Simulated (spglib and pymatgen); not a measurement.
La₃Y(MnSi)₄ structure problem

The cell below is in an arbitrary setting: basis, origin, orientation and order of atoms are not standard.

```
La3Y(MnSi)4
1.0
   11.65652    -6.96264    -7.91381
   -1.31651     2.87703    -2.44811
    3.93618    -0.31385     4.05160
La Mn Si Y
3 4 4 1
Direct
  0.77270   0.36636   0.37563
  0.28490   0.87856   0.37563
  0.10280   0.69646   0.87563
  0.44910   0.54276   0.37563
  0.44910   0.54276   0.87563
  0.93940   0.03306   0.87563
  0.93940   0.03306   0.37563
  0.02830   0.62196   0.37563
  0.36000   0.95366   0.87563
  0.85020   0.44386   0.87563
  0.54100   0.13466   0.37563
  0.59790   0.19156   0.87563
```

Determine the space group and list the independent atoms.

Tetragonal, point group 4mm, Pearson symbol tP12; the primitive cell holds 12 atoms. Sites, in one of the equivalent choices of origin:

Space group P4mm (No. 99); a = b = 4.000 Å, c = 15.198 Å, α = β = γ = 90.00°

| atom | site | symmetry | x | y | z |
|---|---|---|---|---|---|
| La | 1b | 4mm | 0.5000 | 0.5000 | 0.6599 |
| La | 1a | 4mm | 0.0000 | 0.0000 | 0.3298 |
| La | 1a | 4mm | 0.0000 | 0.0000 | 0.8420 |
| Y | 1b | 4mm | 0.5000 | 0.5000 | 0.1550 |
| Mn | 2c | 2mm. | 0.0000 | 0.5000 | 0.0062 |
| Mn | 2c | 2mm. | 0.0000 | 0.5000 | 0.4965 |
| Si | 1b | 4mm | 0.5000 | 0.5000 | 0.4073 |
| Si | 1b | 4mm | 0.5000 | 0.5000 | 0.9171 |
| Si | 1a | 4mm | 0.0000 | 0.0000 | 0.0981 |
| Si | 1a | 4mm | 0.0000 | 0.0000 | 0.5854 |

The structure is the DFT-relaxed one (GGA, GGA+U or r2SCAN) of Materials Project entry mp-1223332. Worked out with spglib and pymatgen to 0.01 Å.
